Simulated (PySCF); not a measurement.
Gas-phase reaction: TiCl2(OH)2 + 4 ClO + TiO2 ⇌ 2 TiCl3OH + 6 O

Computed with PySCF and rigid-rotor harmonic-oscillator thermochemistry at 1 bar. † marks an energy on the PBE0/def2-TZVP geometry and frequencies; other levels use their own. 6-31G* has spherical d functions here. Open shells (unrestricted): ClO (multiplicity 2), O (multiplicity 3); the rest are closed-shell singlets. Spin-orbit splitting is ignored; it lowers the true energy and changes the entropy of ClO, O. B3LYP is the form with VWN-RPA correlation. TiCl2(OH)2, TiCl3OH: computed as isolated molecules; such fragments, hydroxides, amides, oligomers or adducts are transient or little studied in the gas.

```json
[
 {"level": "B3LYP/6-31G*", "ΔH°(298 K), kJ": "…"},
 {"level": "BLYP/def2-TZVP†", "ΔH°(298 K), kJ": "850"},
 {"level": "PBE/def2-SVP", "ΔH°(298 K), kJ": "826"},
 {"level": "PBE0/def2-QZVP†", "ΔH°(298 K), kJ": "…"},
 {"level": "r2SCAN/def2-TZVP†", "ΔH°(298 K), kJ": "665"}
]
```

**Question.** What belongs in the gaps?

**Answer.** 
- B3LYP/6-31G*, ΔH°(298 K), kJ: 584
- PBE0/def2-QZVP†, ΔH°(298 K), kJ: 627
